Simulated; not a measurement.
## A failed many-body run on BiP (buckled honeycomb monolayer)

A first try at the G0W0 gap of BiP (buckled honeycomb monolayer), what the program said, and an input that works.

Calculated with an electronic-structure code; G0W0 on PBEsol, plane waves, PAW; PAW set soft_1.

## (1) The structure

The cell holds 2 atoms: 1 P and 1 Bi. Its edges and angles: a = 3.817 Å, b = 3.817 Å, c = 26.200 Å, α = 90.0°, β = 90.0°, γ = 120.0°. Vacuum lies along c.

The structure was relaxed with PBEsol. The runs that relaxed it are not among those shown. Spin-orbit coupling is left out unless a step names it. The default PAW set here is soft_1. Its files were made with PBE. The Coulomb interaction is cut off across the vacuum.

## (2) First try

File input.yaml:

```yaml
crystal:
  lattice:
    - [3.8173747469, 0.0, 0.0]
    - [-1.9086873734, 3.3059435066, 0.0]
    - [0.0, 0.0, 26.2]
  atoms:
    - { symbol: P, position: [0.3333333333, 0.6666666667, 0.4718319318] }
    - { symbol: Bi, position: [0.6666666667, 0.3333333333, 0.5281680682] }
  periodic: [true, true, false]
kpoints:
  mp_grid: { grid: [3, 3, 1] }
hamiltonian:
  xc: pbesol
  pseudopotentials: { kind: paw_fr, paw: { folder: soft_1 }, xc_functional: pbe }
scf:
  occupations: { method: fixed }
magnetization:
  noncollinear: true
  spin_orbit: true
gw:
  n_empty_bands: 348
  ecut_chi: 60
  qp_bands: [v2, c2]
  qp_kpoints: band_edges
  screening: { model: contour_deformation }
```

Started as:

```bash
dft run input.yaml --threads 4 --pin off --max-ram 17510MiB --backend cpu --events-out ev --progress --plain --runs-dir out
```

Numbers of over 12 decimals in the logs are rounded to 6 here.

What it wrote:

```text
Error: gw: with magnetization.noncollinear: true — the χ₀/Σ pipeline is wired for the unpolarised channel only — spinor oscillator elements and the per-channel sum are not implemented; use an unpolarised deck
```

Run time: 0.03 s. Hardware: 4 threads of Arm Neoverse V1, shared host; peak memory 0.033 GiB.

**Diagnosis.**

The run ended with an error.

The program's message: “Error: gw: with magnetization.noncollinear: true — the χ₀/Σ pipeline is wired for the unpolarised channel only — spinor oscillator elements and the per-channel sum are not implemented; use an unpolari …”

The fault: spin-orbit coupling. The physics allows it, but this program's G0W0 has no spinor form; spin-orbit coupling is taken from a separate density-functional step.

## (3) A better input

G0W0 replaces the xc potential by the self-energy, built once from these orbitals. Only a window of levels is corrected, while the sums run over the empty bands that the input names. This step takes PAW set soft_1 files.

input.yaml, the sections that differ from step 2:

```yaml
hamiltonian:
  xc: pbesol
  pseudopotentials: { kind: paw, paw: { folder: soft_1 }, xc_functional: pbe }
gw:
  n_empty_bands: 297
  ecut_chi: 54.0
  qp_bands: [v2, c2]
  qp_kpoints: band_edges
  screening: { model: contour_deformation }
# crystal, kpoints, scf: as in step 2
# magnetization: removed
```

What it wrote:

```text
[...]
Crystal: 2 atoms, lattice volume = 330.645 Å³
Basis set: ecut = 420 eV, 6459 PW (Γ)
Bands: 14, of which v1, the nominal top of the filled ones, is band 10 counted from 1 (9 counted from 0)
Symmetry: 6 space group operations
[...]
k-points: 3 of 9 (time reversal used)
[...]
SCF iter   1: F=—  HF=-12983.922627 eV  |F-HF|=—  |Δ(HF+E_count)|=         —  Δρ=1.50e-2  dr2=3.28e0  ethr=3.10e-3  ⟨swp⟩=8.0  Hψ=301  notcnv=0  defer=4
[...]
SCF iter   9: F=-12983.458450 eV  HF=-12983.458450 eV  |F-HF|=2.28e-8  |Δ(HF+E_count)|=   5.00e-8  Δρ=2.55e-6  dr2=1.79e-8  ethr=5.00e-10  ⟨swp⟩=14.0  Hψ=432  notcnv=0
SCF 1 converged in 9 iterations: F = -12983.458450 eV  dr2 = 1.79e-8
[...]
NSCF: frozen V_eff on 3 k-points
G₀W₀ screening: q 1/3
[... further progress lines ...]
[...]
SCF converged after 9 iterations
Free energy (F): -12983.458450 eV
[...]
ik  band        ε_KS         Σx   Σc(E_QP)       V_xc       Z   E_QP_lin       E_QP  E_QP is
     0     9     -4.8794   -16.3248     1.7955   -14.4913  0.6849    -4.9173    -4.9173  root
     0    10     -4.8794   -16.3248     1.7955   -14.4913  0.6849    -4.9173    -4.9173  root
     0    11     -3.4484    -8.3254    -3.8069   -12.5543  0.7079    -3.0168    -3.0263  root
     0    12     -1.2911    -9.2959    -3.9491   -13.7514  0.6907    -0.7758    -0.7847  root
     1     9     -6.2142   -16.0034     2.1473   -13.7715  0.6716    -6.2981    -6.2988  root
     1    10     -5.6934   -14.6389     1.6980   -12.8322  0.6771    -5.8027    -5.8021  root
     1    11     -3.5026    -7.5344    -3.4577   -11.2611  0.7037    -3.2301    -3.2336  root
     1    12     -1.4489    -6.7447    -3.9159   -10.9219  0.7036    -1.1880    -1.1875  root
     2     9     -6.8275   -15.0655     2.3409   -12.6316  0.6186    -6.9212    -6.9204  root
     2    10     -6.7217   -15.0982     2.0787   -12.8865  0.6603    -6.8560    -6.8546  root
     2    11     -3.1360    -7.2506    -3.3913   -10.8812  0.6998    -2.8938    -2.8966  root
     2    12     -1.2589    -7.0491    -3.9722   -11.2672  0.7143    -1.0216    -1.0130  root
[key lines of the parts left out:]
Fermi energy:    -4.879391 eV
```

Elapsed: 25 s, on 4 threads; peak memory 1.9 GiB; 95 s of CPU time.

In the SCF lines HF is the Harris–Foulkes energy and dr2 the Hartree energy of the density residual, in eV; the loop may stop once dr2 is under the threshold and the program's other checks hold. Hψ counts applications of the Hamiltonian.

This step gave:

```yaml
bands_summed: 307
plane_waves_in_the_screening_matrix: 283
q_points_in_the_mesh: 9
g0w0_gap_on_the_mesh: 1.684 eV
k_of_the_valence_top: 0, 0, 0
k_of_the_conduction_bottom: 0, 0.3333, 0
starting_gap_on_the_mesh: 1.377 eV
z_at_the_valence_top: 0.6849
z_at_the_conduction_bottom: 0.7037
least_direct_g0w0_gap_on_the_computed_points: 1.891 eV
```

The gap on the mesh goes from 1.38 eV to 1.68 eV, a correction of +0.31 eV. Between the two edge states, bare exchange in place of the xc potential would open the gap by 5.56 eV, and correlation takes back 5.25 eV.

## (4) Results

```yaml
first_try: refused after 0.03 s
better_run: G0W0 gap on the mesh 1.68 eV (3×3×1 mesh, 297 empty bands, screening to 54 eV, PAW set soft_1 files)
```

In words: The second run differs in: start, files, empty bands and screening cutoff (eV). Bands and cutoff are finite, so the gap is not at the basis limit. The miss can reach some tenths of an eV and take either sign; the mesh is an error of its own. Mesh or cutoff lie under what a gap needs, so these runs test behaviour and cost; their gaps are not to be quoted. Where an edge is built on 6p states of lead, bismuth or thallium, scalar-relativistic gaps usually stand too wide, by a few tenths to over one eV. The mesh in the plane is coarse for a sheet; gap and any exciton binding can still move on denser ones. The many-body steps are scalar-relativistic: spin-orbit coupling is not in them.

[Paths, hosts, dates, memory and timing lines, banners, echoed tables and standing remarks are left out of the program output.]

[Logs are printed without paths, hosts, clocks, repeated set-up lines and the standing remarks that a program may print on its own settings, such as how far it seeks lower states.]

[Runs of the session that timed out or met a known fault of the program may be left out.]

[Cells called generated may have been cut or substituted from an entry of the Crystallography Open Database or the Materials Project.]

[Hosts, paths, dates, database ids (printed as entryN), source tags and the programs' standing remarks are cut or masked in the printed files.]
